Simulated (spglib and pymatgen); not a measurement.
Consider the following.

```cif
data_B16Y4
_chemical_formula_sum 'Y4 B16'
_space_group_name_H-M_alt 'P 1'
_space_group_IT_number 1
_cell_length_a 7.10412
_cell_length_b 7.10412
_cell_length_c 4.01896
_cell_angle_alpha 90.000
_cell_angle_beta 90.000
_cell_angle_gamma 90.000
loop_
_space_group_symop_operation_xyz
  'x, y, z'
loop_
_atom_site_label
_atom_site_type_symbol
_atom_site_fract_x
_atom_site_fract_y
_atom_site_fract_z
_atom_site_occupancy
Y1 Y 0.68230 0.18230 0.00000 1
Y2 Y 0.31770 0.81770 0.00000 1
Y3 Y 0.81770 0.68230 0.00000 1
Y4 Y 0.18230 0.31770 0.00000 1
B1 B 0.46170 0.32422 0.50000 1
B2 B 0.53830 0.67578 0.50000 1
B3 B 0.67578 0.46170 0.50000 1
B4 B 0.32422 0.53830 0.50000 1
B5 B 0.96170 0.17578 0.50000 1
B6 B 0.03830 0.82422 0.50000 1
B7 B 0.17578 0.03830 0.50000 1
B8 B 0.82422 0.96170 0.50000 1
B9 B 0.00000 0.00000 0.20303 1
B10 B 0.00000 0.00000 0.79697 1
B11 B 0.50000 0.50000 0.79697 1
B12 B 0.50000 0.50000 0.20303 1
B13 B 0.08717 0.58717 0.50000 1
B14 B 0.91283 0.41283 0.50000 1
B15 B 0.41283 0.08717 0.50000 1
B16 B 0.58717 0.91283 0.50000 1
```

What is the symmetry of this crystal? Give space group, standard cell and sites.

Tetragonal, point group 4/mmm, Pearson symbol tP20; the primitive cell holds 20 atoms. Sites, in one of the equivalent choices of origin:

Space group P4/mbm (No. 127); a = b = 7.1041 Å, c = 4.0190 Å, α = β = γ = 90.00°

| atom | site | symmetry | x | y | z |
|---|---|---|---|---|---|
| Y | 4g | m.2m | 0.1823 | 0.3177 | 0.0000 |
| B | 8j | m.. | 0.1758 | 0.0383 | 0.5000 |
| B | 4e | 4.. | 0.0000 | 0.0000 | 0.2030 |
| B | 4h | m.2m | 0.4128 | 0.0872 | 0.5000 |

Structure: Materials Project mp-637, relaxed with DFT. (spglib and pymatgen; tolerance 0.01 Å.)
